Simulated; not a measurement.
# Functionals side by side, with their cost (level): Cs2S (P6_3/mmc, 6 atoms in the cell)

```yaml
crystal:
  lattice:
    - [5.82496, 0.00000, 0.00000]
    - [-2.91248, 5.04456, 0.00000]
    - [0.00000, 0.00000, 8.19225]
  atoms:
    - { symbol: Cs, position: [0.00000, 0.00000, 0.50000] }
    - { symbol: Cs, position: [0.00000, 0.00000, 0.00000] }
    - { symbol: Cs, position: [0.66667, 0.33333, 0.25000] }
    - { symbol: Cs, position: [0.33333, 0.66667, 0.75000] }
    - { symbol: S, position: [0.33333, 0.66667, 0.25000] }
    - { symbol: S, position: [0.66667, 0.33333, 0.75000] }
```

Program: an electronic-structure code, default PAW files made with PBE; each row names its functional.

Base settings: basis.ecutwfc = 420 eV; kpoints.mp_grid.grid = 4 4 2; hamiltonian.xc = pbe0; hamiltonian.pseudopotentials = {kind: paw} (the program's default PAW files); scf.occupations.method = fermi_dirac; scf.occupations.width = 0.01 eV.

Differences are taken from PBE0, a reference of convenience: it is no measurement, and no ranking of the functionals follows.

Core times come from one kind of shared machine and are given to one figure; runs under 30 s give none.

The starting cell comes from a database of computed structures (which also holds hypothetical and non-ambient phases and stackings), without a prior relaxation at this level. Its lattice was rescaled by a random factor within 2.5 % of one. The program's pressure includes its estimate of the finite-basis (Pulay) stress. Another mesh or the band path of this cell gives a smaller gap, so this value is not converged in the mesh.

```csv
level,gap on the mesh less reference (eV),pressure less reference (GPa),core time / reference (rough)
PBEsol,-1.721,-0.95,–
HSE06,-0.683,0.05,1
PBE0,0.000,0.00,1
```

PBEsol ran in under 30 s, against roughly 100 s for PBE0.

Keys are those of the program.
